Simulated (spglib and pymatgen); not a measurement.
## Dy(CoSi)2 structure problem

Space group I4/mmm (No. 139); a = 3.849 Å, b = 3.849 Å, c = 9.693 Å, α = 90.00°, β = 90.00°, γ = 90.00°

```
atom  site  symmetry       x       y       z
----  ----  --------  ------  ------  ------
Dy      2a     4/mmm  0.0000  0.0000  0.0000
Co      4d      -4m2  0.0000  0.5000  0.2500
Si      4e       4mm  0.0000  0.0000  0.3708
```

Problem. List the spots of the zero-order Laue zone for the beam along [111].

Solution. one of each Friedel pair, out to 0.92 1/Å (kinematic intensities, thin crystal, no double diffraction; above 0.5 % of the strongest):

| hkl | g (1/Å) | d (Å) | I (%) |
|---|---|---|---|
| 1 0 -1 | 0.280 | 3.578 | 7.2 |
| 0 1 -1 | 0.280 | 3.578 | 7.2 |
| 1 -1 0 | 0.367 | 2.722 | 16 |
| 1 1 -2 | 0.421 | 2.373 | 100 |
| 2 -1 -1 | 0.590 | 1.695 | 4.2 |
| 1 -2 1 | 0.590 | 1.695 | 4.2 |
| 2 1 -3 | 0.658 | 1.519 | 25 |
| 1 2 -3 | 0.658 | 1.519 | 25 |
| 2 -2 0 | 0.735 | 1.361 | 64 |
| 3 0 -3 | 0.839 | 1.193 | 14 |
| 0 3 -3 | 0.839 | 1.193 | 14 |
| 2 2 -4 | 0.843 | 1.187 | 15 |
| 3 -1 -2 | 0.847 | 1.181 | 27 |
| 1 -3 2 | 0.847 | 1.181 | 27 |
| 3 1 -4 | 0.919 | 1.088 | 1.9 |
| 1 3 -4 | 0.919 | 1.088 | 1.9 |

The structure is the DFT-relaxed one (GGA, GGA+U or r2SCAN) of Materials Project entry mp-5976. Worked out with spglib and pymatgen to 0.01 Å.
